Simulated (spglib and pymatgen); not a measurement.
Space group Cmcm (No. 63); a = 4.517 Å, b = 19.220 Å, c = 4.510 Å, α = 90.00°, β = 90.00°, γ = 90.00°

| atom | site | symmetry | x | y | z |
|---|---|---|---|---|---|
| Eu | 4c | m2m | 0.0000 | 0.6079 | 0.2500 |
| Cu | 4c | m2m | 0.0000 | 0.1749 | 0.7500 |
| Sn | 4c | m2m | 0.0000 | 0.2493 | 0.2500 |
| Sn | 4c | m2m | 0.0000 | 0.0433 | 0.7500 |

### Question
Do the factor-group analysis of the Γ-point phonons.

### Answer
Point group mmm, 8 atoms in the primitive cell, 24 modes. Γ = 4Ag + 4B1g + 4B3g + 4B1u + 4B2u + 4B3u. Acoustic: B1u + B2u + B3u. IR active: 3B1u + 3B2u + 3B3u. Raman active: 4Ag + 4B1g + 4B3g. Silent: none. (Labels as in phonopy's character tables, standard setting.)

### Question
Which tensor components does the point group allow?

### Answer
```
Item                                                                                    Value
------------------------  -------------------------------------------------------------------
Point group                                                                               mmm
Centre of inversion                                                                       yes
Chiral (Sohncke) group                                                                     no
Spontaneous polarisation                                                            forbidden
Dielectric tensor                                       3 independent; non-zero ε11, ε22, ε33
Piezoelectric tensor                                                                 all zero
Elastic tensor            9 independent; non-zero C11, C12, C13, C22, C23, C33, C44, C55, C66
```

(Cartesian frame: a along x, b in the xy plane; Voigt indices.)

Structure: Materials Project mp-13045, relaxed with DFT. (spglib and pymatgen; tolerance 0.01 Å.)
